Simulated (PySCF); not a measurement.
Br2Pb, charge -1, doublet, geometry from GFN2-xTB (such geometries of metal compounds can be far from the true shape) (a state made from the parent by changing its charge; the spin is typed, not shown lowest) (core potentials on Pb) (in this run its highest filled SCF level lies above zero, so its values depend strongly on the basis, on diffuse functions most of all); PW91/def2-SVP run with PySCF.

Here is a job for PySCF.
```python
from pyscf import gto, scf, dft

mol = gto.Mole()
mol.atom = '''
    Pb    0.00230907    0.00052480    0.72009891
    Br    1.27870100   -1.88230304   -0.84628204
    Br   -1.28411083    1.88107350   -0.84080683
'''
mol.basis = 'def2-svp'
mol.ecp = {'Pb': 'def2-svp'}
mol.charge = -1
mol.spin = 1
mol.verbose = 4
mol.build()

mf = dft.UKS(mol)
mf.xc = 'pw91,pw91'
mf.kernel()
```

Question: What does PySCF print? Leave out banner, timings and long lists.

Answer: 
```
PySCF version 2.14.0

[INPUT] verbose = 4
[INPUT] num. atoms = 3
[INPUT] num. electrons = 93
[INPUT] charge = -1
[INPUT] spin (= nelec alpha-beta = 2S) = 1
[INPUT] symmetry False subgroup None
[INPUT] Mole.unit = angstrom
[INPUT] Symbol           X                Y                Z      unit          X                Y                Z       unit  Magmom
[INPUT]  1 Pb     0.002309070000   0.000524800000   0.720098910000 AA    0.004363509902   0.000991728270   1.360789722498 Bohr   0.0
[INPUT]  2 Br     1.278701000000  -1.882303040000  -0.846282040000 AA    2.416394685207  -3.557037229036  -1.599241279738 Bohr   0.0
[INPUT]  3 Br    -1.284110830000   1.881073500000  -0.840806830000 AA   -2.426617782288   3.554713735177  -1.588894632364 Bohr   0.0

nuclear repulsion = 437.441408522341
number of shells = 34
number of NR pGTOs = 209
number of NR cGTOs = 90
basis = def2-svp
ecp = {'Pb': 'def2-svp'}

******** <class 'pyscf.dft.uks.UKS'> ********
method = UKS
initial guess = minao
damping factor = 0
level_shift factor = 0
DIIS = <class 'pyscf.scf.diis.CDIIS'>
diis_start_cycle = 1
diis_space = 8
diis_damp = 0
SCF conv_tol = 1e-09
SCF conv_tol_grad = None
SCF max_cycles = 50
direct_scf = True
direct_scf_tol = 1e-13
number electrons alpha = 47  beta = 46
XC library pyscf.dft.libxc version 7.1.2
    S. Lehtola, C. Steigemann, M. J. T. Oliveira, and M. A. L. Marques,  SoftwareX 7, 1–5 (2018)
XC functionals = pw91,pw91
    J. P. Perdew. In P. Ziesche and H. Eschrig, editors, Proceedings of the 75. WE-Heraeus-Seminar and 21st Annual International Symposium on Electronic Structure of Solids, 11. Berlin, 1991. Akademie Verlag.
    J. P. Perdew, J. A. Chevary, S. H. Vosko, K. A. Jackson, M. R. Pederson, D. J. Singh, and C. Fiolhais,  Phys. Rev. B 46, 6671 (1992)
    J. P. Perdew, J. A. Chevary, S. H. Vosko, K. A. Jackson, M. R. Pederson, D. J. Singh, and C. Fiolhais,  Phys. Rev. B 48, 4978 (1993)
    J. P. Perdew. In P. Ziesche and H. Eschrig, editors, Proceedings of the 75. WE-Heraeus-Seminar and 21st Annual International Symposium on Electronic Structure of Solids, 11. Berlin, 1991. Akademie Verlag.
    J. P. Perdew, J. A. Chevary, S. H. Vosko, K. A. Jackson, M. R. Pederson, D. J. Singh, and C. Fiolhais,  Phys. Rev. B 46, 6671 (1992)
    J. P. Perdew, J. A. Chevary, S. H. Vosko, K. A. Jackson, M. R. Pederson, D. J. Singh, and C. Fiolhais,  Phys. Rev. B 48, 4978 (1993)
radial grids:
    Treutler-Ahlrichs [JCP 102, 346 (1995); DOI:10.1063/1.469408] (M4) radial grids

becke partition: Becke, JCP 88, 2547 (1988); DOI:10.1063/1.454033
pruning grids: <function nwchem_prune>
grids dens level: 3
symmetrized grids: False
atomic radii adjust function: <function treutler_atomic_radii_adjust>
small_rho_cutoff = 0
Set gradient conv threshold to 3.16228e-05
tot grids = 64080
init E= -5315.2353219647

cycle= 1 E= -5338.0855833659  delta_E= -22.9  |g|= 1.96  |ddm|= 9.73
cycle= 2 E= -5296.79795484437  delta_E= 41.3  |g|= 5.64  |ddm|= 17.1
cycle= 3 E= -5340.92462193514  delta_E= -44.1  |g|= 0.504  |ddm|= 16.3
cycle= 4 E= -5340.90140819464  delta_E= 0.0232  |g|= 0.579  |ddm|= 1.66
cycle= 5 E= -5341.12783018779  delta_E= -0.226  |g|= 0.0728  |ddm|= 0.868
cycle= 6 E= -5341.13043538445  delta_E= -0.00261  |g|= 0.0262  |ddm|= 0.117
cycle= 7 E= -5341.13075834387  delta_E= -0.000323  |g|= 0.0058  |ddm|= 0.0401
cycle= 8 E= -5341.13078602619  delta_E= -2.77e-05  |g|= 0.00121  |ddm|= 0.00986
cycle= 9 E= -5341.13078699303  delta_E= -9.67e-07  |g|= 0.000459  |ddm|= 0.00264
cycle= 10 E= -5341.13078716052  delta_E= -1.67e-07  |g|= 0.000127  |ddm|= 0.000771
cycle= 11 E= -5341.13078716993  delta_E= -9.42e-09  |g|= 5.25e-05  |ddm|= 0.000266
cycle= 12 E= -5341.13078717164  delta_E= -1.71e-09  |g|= 1.11e-05  |ddm|= 0.000102
cycle= 13 E= -5341.13078717173  delta_E= -8.73e-11  |g|= 1.49e-06  |ddm|= 2.19e-05
Extra cycle  E= -5341.13078717173  delta_E= 4.55e-12  |g|= 1.11e-06  |ddm|= 5.55e-06
converged SCF energy = -5341.13078717173  <S^2> = 0.75197656  2S+1 = 2.0019756
```
